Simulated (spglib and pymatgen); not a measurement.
## TlBr: one structure

An unreduced description of a crystal follows.

```
CELL_PARAMETERS angstrom
      3.34204     3.34204     0.00000
      0.00000     0.00000     6.68408
      3.34204     0.00000     3.34204
ATOMIC_POSITIONS crystal
  Br 0.07959 0.18010 0.59791
  Tl 0.07959 0.68010 0.59791
```

Question: Find the space group, the conventional cell and the occupied Wyckoff positions.

Answer: Cubic, point group m-3m, Pearson symbol cF8, rock salt structure; the primitive cell holds 2 atoms. Sites, in one of the equivalent choices of origin:

Space group Fm-3m (No. 225); a = 6.6841 Å, b = 6.6841 Å, c = 6.6841 Å, α = 90.00°, β = 90.00°, γ = 90.00°

```tsv
atom	site	symmetry	x	y	z
Tl	4a	m-3m	0.0000	0.0000	0.0000
Br	4b	m-3m	0.5000	0.5000	0.5000
```

Coordinates from mp-568560 of the Materials Project (computed, not measured). (spglib and pymatgen; tolerance 0.01 Å.)
